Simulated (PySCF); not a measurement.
Si(CCH)2(H)(OH) (C4H4OSi), SMILES C#C[SiH](C#C)O. Heavy atoms are numbered as in [SiH:1]([OH:2])([C:3]#[CH:4])[C:5]#[CH:6]. Hydrogens are named by the atom that carries them.

Geometry: TPSSh-D3(BJ)/def2-SVP. The structure was generated by enumeration, and PubChem lists no compound with its InChIKey, so it may never have been made. Other conformers were not sampled.

Method: PySCF with PBE/pcSseg-1.

GIAO shieldings, no solvent; atoms alike by connectivity are averaged. δ = σ(ref) − σ: ²⁹Si against TMS (σ = 335.4 ppm); ¹⁷O against H2O (σ = 334.3 ppm); ¹³C against TMS (σ = 182.0 ppm); ¹H against TMS (σ = 31.49 ppm), references at their B3LYP-D3(BJ)/def2-TZVP geometries, non-relativistic.

Computed chemical shifts:
```tsv
nucleus	atoms	count	δ (ppm)
²⁹Si	Si1 (SiH)	1	-64.3
¹⁷O	O2 (OH)	1	52.9
¹³C	C4 (CH)	2	100.4
¹³C	C3	2	88.5
¹H	H on Si1	1	5.10
¹H	H on C4	2	2.55
¹H	H on O2	1	1.61
```
